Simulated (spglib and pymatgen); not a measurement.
Input:

```
Te3(PdBr)4
1.0
    8.57747     0.00000     0.00000
    0.13921     8.69932     0.00000
    1.26265     2.78915     8.42726
Te Pd Br
6 8 8
Direct
  0.84940   0.71450   0.97170
  0.15060   0.28550   0.02830
  0.80640   0.52560   0.70550
  0.19360   0.47440   0.29450
  0.61800   0.85770   0.69770
  0.38200   0.14230   0.30230
  0.78190   0.41990   0.00640
  0.21810   0.58010   0.99360
  0.55940   0.78170   0.99650
  0.44060   0.21830   0.00350
  0.07650   0.18580   0.33640
  0.92350   0.81420   0.66360
  0.51600   0.58330   0.70460
  0.48400   0.41670   0.29540
  0.54230   0.70190   0.29810
  0.45770   0.29810   0.70190
  0.72530   0.13310   0.00980
  0.27470   0.86690   0.99020
  0.77630   0.33260   0.31070
  0.22370   0.66740   0.68930
  0.97710   0.89600   0.35690
  0.02290   0.10400   0.64310
```

Determine the space group and list the independent atoms.

Triclinic, point group -1, Pearson symbol aP22; the primitive cell holds 22 atoms. Sites, in one of the equivalent choices of origin:

Space group P-1 (No. 2); a = 8.577 Å, b = 8.700 Å, c = 8.966 Å, α = 71.74°, β = 81.90°, γ = 89.08°

| atom | site | symmetry | x | y | z |
|---|---|---|---|---|---|
| Te | 2i | 1 | 0.1506 | 0.2855 | 0.0283 |
| Te | 2i | 1 | 0.1936 | 0.4744 | 0.2945 |
| Te | 2i | 1 | 0.3820 | 0.1423 | 0.3023 |
| Pd | 2i | 1 | 0.7819 | 0.4199 | 0.0064 |
| Pd | 2i | 1 | 0.4406 | 0.2183 | 0.0035 |
| Pd | 2i | 1 | 0.0765 | 0.1858 | 0.3364 |
| Pd | 2i | 1 | 0.4840 | 0.4167 | 0.2954 |
| Br | 2i | 1 | 0.4577 | 0.2981 | 0.7019 |
| Br | 2i | 1 | 0.7253 | 0.1331 | 0.0098 |
| Br | 2i | 1 | 0.7763 | 0.3326 | 0.3107 |
| Br | 2i | 1 | 0.0229 | 0.1040 | 0.6431 |

The structure is the DFT-relaxed one (GGA, GGA+U or r2SCAN) of Materials Project entry mp-638749. Analysis: spglib and pymatgen, 0.01 Å.
